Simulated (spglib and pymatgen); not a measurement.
Space group Pnma (No. 62); a = 6.520 Å, b = 5.061 Å, c = 9.361 Å, α = β = γ = 90.00°

```csv
atom,site,symmetry,x,y,z
Ho,4c,.m.,0.3104,0.2500,0.0736
Ho,4c,.m.,0.0255,0.7500,0.2099
Al,4c,.m.,0.2897,0.2500,0.3975
```

Generate every atomic position in the conventional cell.

12 atoms, in fractional coordinates:

| atom | x | y | z |
|---|---|---|---|
| Ho | 0.1896 | 0.7500 | 0.5736 |
| Ho | 0.3104 | 0.2500 | 0.0736 |
| Ho | 0.6896 | 0.7500 | 0.9264 |
| Ho | 0.8104 | 0.2500 | 0.4264 |
| Ho | 0.0255 | 0.7500 | 0.2099 |
| Ho | 0.4745 | 0.2500 | 0.7099 |
| Ho | 0.5255 | 0.7500 | 0.2901 |
| Ho | 0.9745 | 0.2500 | 0.7901 |
| Al | 0.2103 | 0.7500 | 0.8975 |
| Al | 0.2897 | 0.2500 | 0.3975 |
| Al | 0.7103 | 0.7500 | 0.6025 |
| Al | 0.7897 | 0.2500 | 0.1025 |

Coordinates from mp-16502 of the Materials Project (computed, not measured). By spglib and pymatgen, symprec 0.01 Å.
